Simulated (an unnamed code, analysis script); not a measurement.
# Energy of spin spirals in LaCrAsO, part 2 of 2

Does a spiral lie below the collinear start of LaCrAsO, and how stiff are the moments?

unnamed code; PBE, PAW set soft_1.

So far. Step 5 (The same state on a denser mesh): The run ends antiferromagnetic, with a net moment of 0 μB a cell. Step 6 (q = (0, 0, 0)): The largest moment is 2.42 μB, against 2.42 μB in the collinear run.

## Step 7: q = (0, 0, 0.5)

Level of this step: unnamed-code DFT, spin spiral by the generalised Bloch theorem, no spin-orbit coupling; PBE, PAW set soft_1; PAW set soft_1 (unnamed code).

Only q changes. The cell stays that of the crystal, since the generalised Bloch theorem carries the rotation from cell to cell.

The input, input.yaml:

```yaml
crystal:
  lattice:
    - [4.0412, 0.0, 0.0]
    - [0.0, 4.0412, 0.0]
    - [0.0, 0.0, 8.9863]
  atoms:
    - { symbol: La, position: [0.5, 0.0, 0.1365] }
    - { symbol: La, position: [0.0, 0.5, 0.8635] }
    - { symbol: Cr, position: [0.0, 0.0, 0.5], spin: 2.42, spin_axis: [1.0, 0.0, 0.0] }
    - { symbol: Cr, position: [0.5, 0.5, 0.5], spin: 2.42, spin_axis: [-1.0, 0.0, 0.0] }
    - { symbol: As, position: [0.5, 0.0, 0.6625] }
    - { symbol: As, position: [0.0, 0.5, 0.3375] }
    - { symbol: O, position: [0.0, 0.0, 0.0] }
    - { symbol: O, position: [0.5, 0.5, 0.0] }
kpoints:
  mp_grid: { grid: [12, 12, 4] }
hamiltonian:
  xc: pbe
  pseudopotentials: { kind: paw, paw: { folder: soft_1 } }
scf:
  occupations: { method: fermi_dirac, width: 0.05 }
  max_iter: 120
  convergence: { dr2_threshold: 1.0e-08 }
  lower_state_search: "off"
basis:
  ecutwfc: 420.0
magnetization:
  noncollinear: true
  spin_spiral: { q: [0.0, 0.0, 0.5] }
checkpoint:
  read: start
```

The run is started by

```sh
$ dft run input.yaml --threads 2 --pin off --max-ram 5632MiB --backend cpu --events-out ev --progress --plain --runs-dir out
```

Numbers of over 12 decimals in the logs are rounded to 6 here.

Log:

```text
[...]
Crystal: 8 atoms, lattice volume = 146.758 Å³
Basis set: ecut = 420 eV, 2887 PW (Γ)
Bands: 112, of which v1, the nominal top of the filled ones, is band 92 counted from 1 (91 counted from 0)
Symmetry: 4 space group operations
k-points: 147 of 576
[...]
SCF iter   9: F=-30112.590246 eV  HF=-30112.590246 eV  |F-HF|=2.21e-9  |Δ(HF+E_count)|=   1.06e-8  Δρ=1.43e-6  dr2=6.03e-9  dr2_m=1.31e-9  ethr=1.09e-11  |M|=1.29e-6 ∫|m|=5.82e0 μB  |m|>n=0.0e0 m-floor=0.0e0 τ_xc=6.5e-3 mc-row=0.0e0  ⟨swp⟩=2.0  Hψ=47948  notcnv=0
SCF 1 converged in 9 iterations: F = -30112.590246 eV  dr2 = 6.03e-9
[...]
SCF converged after 9 iterations
Magnetization: |M| = 0.0000 μB,  M = (+0.0000, +0.0000, +0.0000) μB
Absolute magnetization: 5.8305 μB (∫|m|, with the PAW one-centre terms)
  site 0: m = (-0.0000, +0.0000, +0.0000) μB, |m| = 0.0000 μB  (R = 0.98 Å)
  site 1: m = (+0.0000, -0.0000, +0.0000) μB, |m| = 0.0000 μB  (R = 0.98 Å)
  site 2: m = (+2.4236, -0.0000, +0.0000) μB, |m| = 2.4236 μB  (R = 1.03 Å)
  site 3: m = (-2.4236, +0.0000, +0.0000) μB, |m| = 2.4236 μB  (R = 1.03 Å)
  site 4: m = (+0.0000, -0.0000, +0.0000) μB, |m| = 0.0000 μB  (R = 1.03 Å)
  site 5: m = (+0.0000, +0.0000, +0.0000) μB, |m| = 0.0000 μB  (R = 1.03 Å)
  site 6: m = (-0.0000, -0.0000, +0.0000) μB, |m| = 0.0000 μB  (R = 0.98 Å)
  site 7: m = (+0.0000, -0.0000, +0.0000) μB, |m| = 0.0000 μB  (R = 0.98 Å)
Free energy (F): -30112.590246 eV
[...]
Internal energy: -30112.555755 eV  (E = F + TS)
E sigma→0 (E₀):  -30112.573001 eV
Entropy (-TS):   -0.034492 eV (-4.311 meV/atom)
Fermi energy:    12.034025 eV
[...]
```

Elapsed: 8.9 min, on 2 threads of Arm Neoverse V2, shared host; peak memory 3.6 GiB; 18 min of CPU time.

The energy of the cell lies 0.604 meV below that at q = 0, and the largest moment is 2.42 μB against 2.42 μB.

## Step 8: q = (0, 0.167, 0)

Changes to input.yaml since step 7:

```diff
@@ -28,3 +28,3 @@
   noncollinear: true
-  spin_spiral: { q: [0.0, 0.0, 0.5] }
+  spin_spiral: { q: [0.0, 0.16666667, 0.0] }
 checkpoint:
```

Log:

```text
[...]
Crystal: 8 atoms, lattice volume = 146.758 Å³
Basis set: ecut = 420 eV, 2887 PW (Γ)
Bands: 112, of which v1, the nominal top of the filled ones, is band 92 counted from 1 (91 counted from 0)
Symmetry: 2 space group operations
k-points: 182 of 576
[...]
site 5: m = (+0.0116, -0.0000, +0.0000) μB, |m| = 0.0116 μB  (R = 1.03 Å)
  site 6: m = (-0.0055, -0.0000, +0.0000) μB, |m| = 0.0055 μB  (R = 0.98 Å)
  site 7: m = (+0.0055, -0.0000, +0.0000) μB, |m| = 0.0055 μB  (R = 0.98 Å)
Free energy (F): -30112.547689 eV
[...]
Internal energy: -30112.514155 eV  (E = F + TS)
E sigma→0 (E₀):  -30112.530922 eV
Entropy (-TS):   -0.033534 eV (-4.192 meV/atom)
Fermi energy:    12.032729 eV
[...]
[key lines of the parts left out:]
SCF converged after 12 iterations
Magnetization: |M| = 0.0000 μB,  M = (+0.0000, +0.0000, +0.0000) μB
```

It took 12 min on 2 threads; peak memory 4.2 GiB.

The energy of the cell lies 42.0 meV above that at q = 0, and the largest moment is 2.39 μB against 2.42 μB.

## Step 9: q = (0.167, 0.5, 0)

Changes to input.yaml since step 8:

```diff
@@ -28,3 +28,3 @@
   noncollinear: true
-  spin_spiral: { q: [0.0, 0.16666667, 0.0] }
+  spin_spiral: { q: [0.16666667, 0.5, 0.0] }
 checkpoint:
```

Log:

```text
Warning: checkpoint.read: spin treatment differs: saved collinear, current noncollinear; the saved charge density seeds this run and the saved magnetisation is carried along the axis that this deck's starting moments share; the saved density holds an absolute magnetisation of 5.8e0 μB; saved orbitals and DFT+U occupations are not carried; the saved PAW projector densities are carried along that axis
[...]
SCF iter  15: F=—  HF=-30112.361450 eV  |F-HF|=—  |Δ(HF+E_count)|=   2.30e-9  Δρ=2.51e-6  dr2=1.27e-8  dr2_m=4.61e-10  ethr=5.01e-11  |M|=1.57e-5 ∫|m|=5.63e0 μB  |m|>n=0.0e0 m-floor=0.0e0 τ_xc=2.0e-1 mc-row=0.0e0  β_m=0.64  ⟨swp⟩=2.0  Hψ=52632  notcnv=0  defer=97
iter 16 met the thresholds in force, and the SCF goes on: an eigenvalue changes by 0.36 meV, over its tolerance of 0.16 meV (output.eigenvalues, Limitations)
SCF iter  16: F=-30112.361450 eV  HF=-30112.361450 eV  |F-HF|=7.75e-9  |Δ(HF+E_count)|=  9.71e-10  Δρ=1.97e-6  dr2=7.94e-9  dr2_m=3.24e-10  ethr=1.09e-11  |M|=1.32e-5 ∫|m|=5.63e0 μB  |m|>n=0.0e0 m-floor=0.0e0 τ_xc=2.0e-1 mc-row=0.0e0  β_m=0.56  ⟨swp⟩=3.0  Hψ=87672  notcnv=0
```

Wall time 25 min (2 threads); peak memory 5 GiB.

The run was cut off at the time left to it in the session, and no result is taken from it.

## Step 10: q = (0.5, 0.5, 0)

Changes to input.yaml since step 9:

```diff
@@ -28,3 +28,3 @@
   noncollinear: true
-  spin_spiral: { q: [0.16666667, 0.5, 0.0] }
+  spin_spiral: { q: [0.5, 0.5, 0.0] }
 checkpoint:
```

Log:

```text
[...]
Crystal: 8 atoms, lattice volume = 146.758 Å³
Basis set: ecut = 420 eV, 2887 PW (Γ)
Bands: 112, of which v1, the nominal top of the filled ones, is band 92 counted from 1 (91 counted from 0)
Symmetry: 2 space group operations
k-points: 164 of 576
[...]
site 5: m = (+0.0000, -0.0000, +0.0000) μB, |m| = 0.0000 μB  (R = 1.03 Å)
  site 6: m = (+0.0004, -0.0000, +0.0000) μB, |m| = 0.0004 μB  (R = 0.98 Å)
  site 7: m = (-0.0004, -0.0000, +0.0000) μB, |m| = 0.0004 μB  (R = 0.98 Å)
Free energy (F): -30112.204163 eV
[...]
Internal energy: -30112.160949 eV  (E = F + TS)
E sigma→0 (E₀):  -30112.182556 eV
Entropy (-TS):   -0.043213 eV (-5.402 meV/atom)
Fermi energy:    12.218704 eV
[...]
[key lines of the parts left out:]
SCF converged after 15 iterations
Magnetization: |M| = 0.0000 μB,  M = (-0.0000, -0.0000, +0.0000) μB
```

Elapsed: 13 min, on 2 threads; peak memory 4 GiB.

The energy of the cell lies 385 meV above that at q = 0, and the largest moment is 2.39 μB against 2.42 μB.

The other 5 runs of this kind were made alike; their results stand in the table below.

## Step 11: The spirals together

```csv
q (reciprocal lattice),path length (1/Å),E(q) − E(0) (meV a magnetic atom),|m| Cr no. 3 (μB),|m| Cr no. 4 (μB)
"(0, 0, 0)",0.000,0.00,2.42,2.42
"(0, 0.167, 0)",0.259,20.98,2.39,2.39
"(0, 0.333, 0)",0.518,65.58,2.34,2.34
"(0, 0.5, 0)",0.777,95.02,2.32,2.32
"(0.333, 0.5, 0)",1.296,160.94,2.32,2.32
"(0.5, 0.5, 0)",1.555,192.74,2.39,2.39
"(0.333, 0.333, 0)",1.921,129.14,2.29,2.29
"(0.167, 0.167, 0)",2.288,43.30,2.36,2.36
"(0, 0, 0)",2.654,0.00,2.42,2.42
"(0, 0, 0.5)",3.004,-0.30,2.42,2.42
```

## Step 12: Results

| Quantity | Value |
| --- | --- |
| lowest point with a result | q = (0, 0, 0.5), -0.302 meV a magnetic atom from q = 0 |
| highest point with a result | 193 meV a magnetic atom |

In words: The lowest point, q = (0, 0, 0.5), gains only 0.30 meV a magnetic atom, so little that mesh and basis steps could decide it. The moments change by at most 6 % from their size at q = 0, so they are nearly rigid. No spin model is given, since this treatment keeps to cells with one magnetic atom. States with other phases between the sublattices can lie lower than any point of this path. Points of the path without a result: 1. They can lie above or below those tabled. The 10 spiral runs took 2.3 h of wall time, added up. Energies are free energies at a smearing of 0.05 eV, and with partly filled levels differences shift, at times strongly, as the smearing goes to zero. In doubt: the program's search for lower states was switched off, so a lower magnetic state than those reached may exist.

[Logs and program files are shortened in this print: banners, set-up blocks, solver, clock and traceback lines can be left out without a mark of their own.]

[Logs are printed without paths, hosts, clocks, repeated set-up lines and the standing remarks that a program may print on its own settings, such as how far it seeks lower states.]

[Hosts, paths, dates, database ids (printed as entryN), source tags and the programs' standing remarks are cut or masked in the printed files.]
